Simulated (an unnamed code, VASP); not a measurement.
# Cross-check of Cs3P between VASP and the unnamed code

Wanted: the spread between two codes on one cell, functional and k mesh. The cell is generated by rule, not measured, and may not be a known phase. The cell is taken from a series of runs on this material, whose earlier steps may have relaxed, scaled, displaced or heated it; both programs get it as it stands.

Method: plane waves, with VASP 6.6.1 beside it; PBEsol, in the unnamed code.

The structure was built from a prototype and need not be the compound's stable phase.

## (1) Set-up

It takes space group Pm-3m (No. 221, cubic). The conventional cell has a = 6.945 Å, b = 6.945 Å, c = 6.945 Å, α = 90.00°, β = 90.00°, γ = 90.00°. Nearest to P lie 6 Cs at 3.47 Å. Nearest to Cs lie 2 P at 3.47 Å. Farther neighbours are not listed.

## (2) VASP: relaxation of cell and atoms, PBEsol

The relaxed volume is the usual yardstick between codes: in a stiff, nearly cubic crystal its relative difference is about their pressure difference at one cell divided by the bulk modulus.

Lines of VASP's logs that name or quote its potential files are left out.

Contents of INCAR:

```
SYSTEM = Cs3P
PREC = Accurate
ENCUT = 500
EDIFF = 1E-07
NELM = 120
ISMEAR = 0
SIGMA = 0.1
LREAL = .FALSE.
ALGO = Normal
GGA = PS
NBANDS = 22
LORBIT = 11
LWAVE = .FALSE.
LCHARG = .FALSE.
ISIF = 3
IBRION = 2
NSW = 80
EDIFFG = -0.005
LASPH = .TRUE.
GGA_COMPAT = .FALSE.
NELMIN = 4
KPAR = 2
```

Contents of POSCAR:

```
Cs3P
1.0
    6.9449010000      0.0000000000      0.0000000000
    0.0000000000      6.9449010000      0.0000000000
    0.0000000000      0.0000000000      6.9449010000
P Cs
1 3
Direct
    0.0000000000      0.0000000000      0.0000000000
    0.4999999280      0.0000000000      0.0000000000
    0.0000000000      0.4999999280      0.0000000000
    0.0000000000      0.0000000000      0.4999999280
```

Contents of KPOINTS:

```
Automatic mesh
0
Gamma
6 6 6
0 0 0
```

Potentials, in the order of the species: P and Cs_sv (PBE family, release 64).

The run is started by

```bash
mpirun -np 2 vasp_std
```

Numbers of over 12 decimals in the logs are rounded to 6 here.

The program printed:

```text
[banner, memory and clock lines left out]
running    2 mpi-ranks, on    1 nodes
 distrk:  each k-point on    1 cores,    2 groups
 distr:  one band on    1 cores,    1 groups

 POSCAR found type information on POSCAR P Cs
 POSCAR found :  2 types and       4 ions
|                                                                             |
|               ----> ADVICE to this user running VASP <----                  |
|                                                                             |
|     You enforced a specific xc type in the INCAR file but a different       |
|     [... a line on the potential file left out ...]
|     I HOPE YOU KNOW WHAT YOU ARE DOING!                                     |
|                                                                             |

 LDA part: xc-table for (Slater+PW92), standard interpolation
 POSCAR, INCAR and KPOINTS ok, starting setup
 FFT: planning ... GRIDC
 FFT: planning ... GRID_SOFT
 FFT: planning ... GRID
 WAVECAR not read
 entering main loop
       N       E                     dE             d eps       ncg     rms          rms(c)
DAV:   1     0.235997657597E+03    0.23600E+03   -0.10663E+04   880   0.105E+03
DAV:   2     0.198272579268E+02   -0.21617E+03   -0.20748E+03  1250   0.193E+02
DAV:   3    -0.128923958605E+02   -0.32720E+02   -0.32608E+02  1108   0.797E+01
DAV:   4    -0.136140450816E+02   -0.72165E+00   -0.72118E+00  1048   0.152E+01
DAV:   5    -0.136253813489E+02   -0.11336E-01   -0.11335E-01  1130   0.174E+00    0.558E+00
DAV:   6    -0.928562950128E+01    0.43398E+01   -0.91162E+00  1078   0.823E+00    0.301E+00
DAV:   7    -0.891293014551E+01    0.37270E+00   -0.26418E+00  1220   0.468E+00    0.228E+00
DAV:   8    -0.910977148610E+01   -0.19684E+00   -0.27029E+00  1000   0.360E+00    0.191E+00
DAV:   9    -0.870738327362E+01    0.40239E+00   -0.62079E-01  1012   0.302E+00    0.981E-01
DAV:  10    -0.877632606744E+01   -0.68943E-01   -0.98556E-02   976   0.124E+00    0.734E-01
DAV:  11    -0.872209127297E+01    0.54235E-01   -0.73952E-02  1088   0.976E-01    0.113E+00
DAV:  12    -0.872624700567E+01   -0.41557E-02   -0.78849E-03  1046   0.319E-01    0.550E-01
DAV:  13    -0.872115417570E+01    0.50928E-02   -0.29029E-03  1084   0.236E-01    0.254E-01
DAV:  14    -0.871686754779E+01    0.42866E-02   -0.11002E-02  1196   0.294E-01    0.257E-02
DAV:  15    -0.871710596407E+01   -0.23842E-03   -0.12013E-03  1048   0.112E-01    0.542E-02
DAV:  16    -0.871690129501E+01    0.20467E-03   -0.28168E-04  1114   0.596E-02    0.847E-03
DAV:  17    -0.871690442756E+01   -0.31325E-05   -0.57225E-05  1010   0.193E-02    0.688E-03
DAV:  18    -0.871690556686E+01   -0.11393E-05   -0.89772E-06  1054   0.783E-03    0.529E-03
DAV:  19    -0.871690406653E+01    0.15003E-05   -0.23549E-06  1110   0.511E-03    0.131E-03
DAV:  20    -0.871690397310E+01    0.93435E-07   -0.27823E-07   952   0.152E-03
   1 F= -.87169040E+01 E0= -.87026925E+01  d E =-.871690E+01
 curvature:   0.00 expect dE= 0.000E+00 dE for cont linesearch  0.000E+00
 trial: gam= 0.00000 g(F)=  0.000E+00 g(S)=  0.803E-04 ort = 0.000E+00 (trialstep = 0.100E+01)
 search vector abs. value=  0.803E-04
 bond charge predicted
       N       E                     dE             d eps       ncg     rms          rms(c)
DAV:   1    -0.871754787783E+01   -0.64381E-03   -0.10780E-02   880   0.477E-01    0.104E-01
DAV:   2    -0.871712385034E+01    0.42403E-03   -0.10655E-03   910   0.123E-01    0.479E-02
DAV:   3    -0.871700625554E+01    0.11759E-03   -0.22292E-04   894   0.619E-02    0.248E-02
DAV:   4    -0.871696686115E+01    0.39394E-04   -0.15044E-04   880   0.539E-02    0.830E-03
DAV:   5    -0.871696509189E+01    0.17693E-05   -0.23754E-06   972   0.812E-03    0.392E-03
DAV:   6    -0.871696406516E+01    0.10267E-05   -0.44846E-07  1018   0.293E-03    0.153E-03
DAV:   7    -0.871696376275E+01    0.30240E-06   -0.39615E-08   506   0.109E-03    0.501E-04
DAV:   8    -0.871696394116E+01   -0.17840E-06   -0.24479E-08   476   0.682E-04    0.156E-04
DAV:   9    -0.871696397520E+01   -0.34042E-07   -0.90639E-09   476   0.421E-04
   2 F= -.87169640E+01 E0= -.87027749E+01  d E =-.600021E-04
 trial-energy change:   -0.000060  1 .order   -0.000061   -0.000080   -0.000042
 step:   2.0936(harm=  2.0936)  dis= 0.00000  next Energy=    -8.716988 (dE=-0.841E-04)
 bond charge predicted
       N       E                     dE             d eps       ncg     rms          rms(c)
DAV:   1    -0.871768311704E+01   -0.71918E-03   -0.12878E-02   880   0.522E-01    0.113E-01
DAV:   2    -0.871717876896E+01    0.50435E-03   -0.12529E-03   910   0.134E-01    0.522E-02
DAV:   3    -0.871703915545E+01    0.13961E-03   -0.26447E-04   912   0.675E-02    0.270E-02
DAV:   4    -0.871699259512E+01    0.46560E-04   -0.17721E-04   880   0.585E-02    0.901E-03
DAV:   5    -0.871699063195E+01    0.19632E-05   -0.27770E-06   960   0.876E-03    0.429E-03
DAV:   6    -0.871698949274E+01    0.11392E-05   -0.53057E-07  1024   0.319E-03    0.166E-03
DAV:   7    -0.871698917435E+01    0.31839E-06   -0.45752E-08   482   0.117E-03    0.549E-04
DAV:   8    -0.871698936884E+01   -0.19449E-06   -0.29069E-08   470   0.743E-04    0.169E-04
DAV:   9    -0.871698940532E+01   -0.36480E-07   -0.10238E-08   458   0.450E-04
   3 F= -.87169894E+01 E0= -.87028276E+01  d E =-.854322E-04
 curvature:  -1.05 expect dE=-0.167E-06 dE for cont linesearch -0.167E-06
 trial: gam=-0.04254 g(F)=  0.616E-49 g(S)=  0.159E-06 ort = 0.358E-05 (trialstep = 0.122E+01)
 search vector abs. value=  0.415E-09
 reached required accuracy - stopping structural energy minimisation
```

OUTCAR, selected parts (step 2):

```text
ion  position               nearest neighbor table
   1  0.000  0.000  0.000-
   2  0.500  0.000  0.000-
   3  0.000  0.500  0.000-
   4  0.000  0.000  0.500-

  LATTYP: Found a simple cubic cell.
 ALAT       =     6.9449010000

 Subroutine GETGRP returns: Found 48 space group operations
 (whereof 48 operations were pure point group operations)

The static configuration has the point symmetry O_h .

 Found     20 irreducible k-points:

   k-points           NKPTS =     20   k-points in BZ     NKDIM =     20   number of bands    NBANDS=     22

   dimension x,y,z NGX =    54 NGY =   54 NGZ =   54
   dimension x,y,z NGXF=   108 NGYF=  108 NGZF=  108

   ENCUT  =  500.0 eV  36.75 Ry    6.06 a.u.  12.66 12.66 12.66*2*pi/ulx,y,z

   NELECT =      32.0000    total number of electrons

 k-points in reciprocal lattice and weights: Automatic mesh
   0.00000000  0.00000000  0.00000000       0.005
   0.16666667  0.00000000  0.00000000       0.028
   0.33333333  0.00000000  0.00000000       0.028
   0.50000000  0.00000000  0.00000000       0.014
   0.16666667  0.16666667  0.00000000       0.056
   0.33333333  0.16666667  0.00000000       0.111
   0.50000000  0.16666667  0.00000000       0.056
   0.33333333  0.33333333  0.00000000       0.056
   0.50000000  0.33333333  0.00000000       0.056
[...]
0.50000000  0.50000000  0.33333333       0.028
   0.50000000  0.50000000  0.50000000       0.005

 average (electrostatic) potential at core
       1 -86.4146       2 -51.8087       3 -51.8087       4 -51.8087

 E-fermi :   0.5299

 k-point     1 :       0.0000    0.0000    0.0000
  band No.  band energies     occupation
    ...
     10      -8.9766      2.00000
     11      -8.9766      2.00000
     12      -8.9766      2.00000
     13      -7.5608      2.00000
     14      -0.2065      2.00000
     15       0.6163      0.22190
     16       0.6163      0.22190
     17       0.6163      0.22190
     18       1.7923      0.00000
     19       1.7923      0.00000
    ...

 k-point     2 :       0.1667    0.0000    0.0000
  band No.  band energies     occupation
    ...
     11      -8.9823      2.00000
     12      -8.9823      2.00000
     13      -7.4570      2.00000
     14      -0.1518      2.00000
     15       0.4076      1.91643
     16       0.5789      0.48882
     17       0.5789      0.48882
     18       1.7166      0.00000
     19       1.9248      0.00000
     20       2.4594      0.00000
    ...

 k-point     3 :       0.3333    0.0000    0.0000
  band No.  band energies     occupation
    ...
     13      -7.2631      2.00000
     14      -0.2749      2.00000
     15       0.3998      1.93421
     16       0.5116      1.20428
     17       0.5116      1.20428
     18       1.3507      0.00000
     19       2.2792      0.00000
     20       2.4992      0.00000
     21       2.4992      0.00000
     22       2.5917      0.00000

  Total        0.0020974      0.0020974      0.0020974      0.0000000      0.0000000      0.0000000
  in kB        0.0099965      0.0099965      0.0099965      0.0000000      0.0000000      0.0000000
  external PRESSURE =       0.0099965 kB  Pullay stress =       0.0000000 kB

  energy-cutoff  :      500.00
  volume of cell :      336.16
      direct lattice vectors                 reciprocal lattice vectors
     6.953162672  0.000000000 -0.000000000     0.143819446 -0.000000000 -0.000000000
     0.000000000  6.953162672 -0.000000000     0.000000000  0.143819446  0.000000000
     0.000000000  0.000000000  6.953162672     0.000000000  0.000000000  0.143819446

 POSITION                                       TOTAL-FORCE (eV/Angst)
 -----------------------------------------------------------------------------------
      0.00000      0.00000      0.00000        -0.000000      0.000000      0.000000
      3.47658      0.00000     -0.00000        -0.000000      0.000000      0.000000
      0.00000      3.47658     -0.00000        -0.000000      0.000000      0.000000
      0.00000      0.00000      3.47658         0.000000      0.000000      0.000000
 -----------------------------------------------------------------------------------
    total drift:                                0.000255      0.000255      0.000255

  FREE ENERGIE OF THE ION-ELECTRON SYSTEM (eV)
  ---------------------------------------------------
  free  energy   TOTEN  =        -8.7169894053 eV

  energy  without entropy=       -8.6886658262  energy(sigma->0) =       -8.70282762

 reached required accuracy - stopping structural energy minimisation

 total charge
# of ion       s       p       d       tot
------------------------------------------
    1        1.064   1.352   0.000   2.416
    2        1.858   4.671   0.039   6.568
    3        1.858   4.671   0.039   6.568
    4        1.858   4.671   0.039   6.568
--------------------------------------------------
tot          6.637  15.365   0.118  22.120

[... 3 further parts left out ...]
```

CONTCAR:

```
Cs3P
   1.00000000000000
     6.9531626722884594    0.0000000000000000   -0.0000000000000000
     0.0000000000000000    6.9531626722884594   -0.0000000000000000
     0.0000000000000000    0.0000000000000000    6.9531626722884594
  P               Cs
     1     3
Direct
     0.0000000000000000    0.0000000000000000    0.0000000000000000
     0.4999999280000011    0.0000000000000000    0.0000000000000000
     0.0000000000000000    0.4999999280000011    0.0000000000000000
     0.0000000000000000    0.0000000000000000    0.4999999280000011
```

The k-mesh is coarse for a metal.

(Part 1 of 2 ends here.)

[Lines on the potential files, build, host, timing and source positions are cut from VASP's logs without a mark.]

[Logs are printed without paths, hosts, clocks, repeated set-up lines and the standing remarks that a program may print on its own settings, such as how far it seeks lower states.]

[Hosts, paths, dates, database ids (printed as entryN), source tags and the programs' standing remarks are cut or masked in the printed files.]

[VASP runs that did not converge can be left out without a line of their own.]
